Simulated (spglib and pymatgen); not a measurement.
Space group C2/c (No. 15); a = 7.6142 Å, b = 7.8456 Å, c = 12.9730 Å, α = 90.00°, β = 96.36°, γ = 90.00°

| atom | site | symmetry | x | y | z |
|---|---|---|---|---|---|
| Li | 4c | -1 | 0.2500 | 0.2500 | 0.0000 |
| Li | 4e | 2 | 0.0000 | 0.2228 | 0.7500 |
| Cr | 8f | 1 | 0.1249 | 0.1360 | 0.3599 |
| H | 8f | 1 | 0.0011 | 0.5797 | 0.0990 |
| H | 8f | 1 | 0.3325 | 0.0336 | 0.1505 |
| O | 4e | 2 | 0.0000 | 0.0346 | 0.2500 |
| O | 8f | 1 | 0.2376 | 0.2957 | 0.3190 |
| O | 8f | 1 | 0.2401 | 0.4939 | 0.0834 |
| O | 8f | 1 | 0.0111 | 0.2030 | 0.0612 |
| O | 8f | 1 | 0.4006 | 0.1318 | 0.1296 |

Question: How many optical modes are there at Γ, of which symmetry, and which show in IR and Raman spectra?

Answer: Point group 2/m, 34 atoms in the primitive cell, 102 modes. Γ = 23Ag + 25Bg + 26Au + 28Bu. Acoustic: Au + 2Bu. IR active: 25Au + 26Bu. Raman active: 23Ag + 25Bg. Silent: none. (Labels as in phonopy's character tables, standard setting.)

Structure: Materials Project mp-696441, relaxed with DFT. Worked out with spglib and pymatgen to 0.01 Å.
